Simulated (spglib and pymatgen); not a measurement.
## Er2Nb3Ge4 in Pnma

Space group Pnma (No. 62); a = 7.0067 Å, b = 13.5939 Å, c = 7.1816 Å, α = β = γ = 90.00°

| atom | site | symmetry | x | y | z |
|---|---|---|---|---|---|
| Er | 8d | 1 | 0.0038 | 0.0946 | 0.8257 |
| Nb | 4c | .m. | 0.1651 | 0.2500 | 0.4880 |
| Nb | 8d | 1 | 0.3406 | 0.1264 | 0.1712 |
| Ge | 4c | .m. | 0.1946 | 0.7500 | 0.3605 |
| Ge | 4c | .m. | 0.0406 | 0.2500 | 0.1207 |
| Ge | 8d | 1 | 0.1753 | 0.0415 | 0.4621 |

**Question.** List all atoms of the conventional cell.

**Answer.** 36 atoms, in fractional coordinates:

| atom | x | y | z |
|---|---|---|---|
| Er | 0.0038 | 0.0946 | 0.8257 |
| Er | 0.0038 | 0.4054 | 0.8257 |
| Er | 0.4962 | 0.5946 | 0.3257 |
| Er | 0.4962 | 0.9054 | 0.3257 |
| Er | 0.5038 | 0.0946 | 0.6743 |
| Er | 0.5038 | 0.4054 | 0.6743 |
| Er | 0.9962 | 0.5946 | 0.1743 |
| Er | 0.9962 | 0.9054 | 0.1743 |
| Nb | 0.1651 | 0.2500 | 0.4880 |
| Nb | 0.3349 | 0.7500 | 0.9880 |
| Nb | 0.6651 | 0.2500 | 0.0120 |
| Nb | 0.8349 | 0.7500 | 0.5120 |
| Nb | 0.1594 | 0.6264 | 0.6712 |
| Nb | 0.1594 | 0.8736 | 0.6712 |
| Nb | 0.3406 | 0.1264 | 0.1712 |
| Nb | 0.3406 | 0.3736 | 0.1712 |
| Nb | 0.6594 | 0.6264 | 0.8288 |
| Nb | 0.6594 | 0.8736 | 0.8288 |
| Nb | 0.8406 | 0.1264 | 0.3288 |
| Nb | 0.8406 | 0.3736 | 0.3288 |
| Ge | 0.1946 | 0.7500 | 0.3605 |
| Ge | 0.3054 | 0.2500 | 0.8605 |
| Ge | 0.6946 | 0.7500 | 0.1395 |
| Ge | 0.8054 | 0.2500 | 0.6395 |
| Ge | 0.0406 | 0.2500 | 0.1207 |
| Ge | 0.4594 | 0.7500 | 0.6207 |
| Ge | 0.5406 | 0.2500 | 0.3793 |
| Ge | 0.9594 | 0.7500 | 0.8793 |
| Ge | 0.1753 | 0.0415 | 0.4621 |
| Ge | 0.1753 | 0.4585 | 0.4621 |
| Ge | 0.3247 | 0.5415 | 0.9621 |
| Ge | 0.3247 | 0.9585 | 0.9621 |
| Ge | 0.6753 | 0.0415 | 0.0379 |
| Ge | 0.6753 | 0.4585 | 0.0379 |
| Ge | 0.8247 | 0.5415 | 0.5379 |
| Ge | 0.8247 | 0.9585 | 0.5379 |

Structure: Materials Project mp-1202972, relaxed with DFT. Analysis: spglib and pymatgen, 0.01 Å.
